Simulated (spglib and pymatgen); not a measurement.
## Na(WO3)2 structure problem

The cell below is in an arbitrary setting: basis, origin, orientation and order of atoms are not standard.

```cif
data_NaO6W2
_chemical_formula_sum 'Na1 O6 W2'
_space_group_name_H-M_alt 'P 1'
_space_group_IT_number 1
_cell_length_a 9.40864
_cell_length_b 7.68213
_cell_length_c 5.43208
_cell_angle_alpha 90.000
_cell_angle_beta 150.000
_cell_angle_gamma 65.905
loop_
_space_group_symop_operation_xyz
  'x, y, z'
loop_
_atom_site_label
_atom_site_type_symbol
_atom_site_fract_x
_atom_site_fract_y
_atom_site_fract_z
_atom_site_occupancy
Na1 Na 0.53931 0.59566 0.52022 1
O1 O 0.53931 0.09566 0.02022 1
O2 O 0.03931 0.09566 0.52022 1
O3 O 0.53931 0.59566 0.02022 1
O4 O 0.03931 0.59566 0.02022 1
O5 O 0.03931 0.09566 0.02022 1
O6 O 0.03931 0.59566 0.52022 1
W1 W 0.53931 0.34566 0.02022 1
W2 W 0.53931 0.84566 0.02022 1
```

Question: Reduce this cell to its standard setting and name the space group.

Answer: Cubic, point group m-3m, Pearson symbol cF36; the primitive cell holds 9 atoms. Sites, in one of the equivalent choices of origin:

Space group Fm-3m (No. 225); a = b = c = 7.682 Å, α = β = γ = 90.00°

| atom | site | symmetry | x | y | z |
|---|---|---|---|---|---|
| Na | 4b | m-3m | 0.5000 | 0.5000 | 0.5000 |
| W | 8c | -43m | 0.2500 | 0.2500 | 0.2500 |
| O | 24d | m.mm | 0.0000 | 0.2500 | 0.2500 |

The structure is the DFT-relaxed one (GGA, GGA+U or r2SCAN) of Materials Project entry mp-37307. Worked out with spglib and pymatgen to 0.01 Å.
